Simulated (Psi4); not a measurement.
HBN, charge +1, singlet, geometry from GFN2-xTB (a state made from the parent by changing its charge).

Here is a job for Psi4.
```
memory 2 GB

molecule {
1 1
  B    -0.00000000   -0.00000000   -0.83000419
  N     0.00000000    0.00000000    0.39090477
  H     0.00000000    0.00000000    1.41368758
}

set basis 6-311g**
set freeze_core true

energy('mp2')
print_variables()
```

Task: What does this run give for the number of basis functions, total energy, MP2 correlation energy, nuclear repulsion energy?

Result: 
```json
{
  "number_of_basis_functions": "42",
  "total_energy": "-79.4793 Eh",
  "MP2 correlation energy": "-0.2436 Eh",
  "nuclear_repulsion_energy": "19.9710 Eh"
}
```
